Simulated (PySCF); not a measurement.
Gas-phase reaction: 3 H3SiN(CH3)2 + 4 c-Si3H6 → 3 H3SiNH2 + C6H6 + 3 i-Si4H10

Computed with PySCF and rigid-rotor harmonic-oscillator thermochemistry at 1 bar. † marks an energy on the PBE0/def2-TZVP geometry and frequencies. MP2 freezes the core. All species are closed-shell singlets. c-Si3H6, H3SiNH2: computed as isolated molecules; such fragments, hydroxides, amides, oligomers or adducts are transient or little studied in the gas. MP2 isn't extrapolated to the basis-set limit.

MP2/def2-SVP† gives ΔH°(298 K) = -598 kJ.

### Question
What do M06-2X/def2-TZVP†, PBE0/def2-SVP†, PBE/def2-TZVP† give?

### Answer
M06-2X/def2-TZVP†: -559 kJ; PBE0/def2-SVP†: -504 kJ; PBE/def2-TZVP†: -523 kJ. For scale, ΔH°(298 K) is -598 kJ at this level, -591 kJ at ωB97M-V/def2-TZVP†, and runs from -707 to -455 kJ over the 17 levels computed.
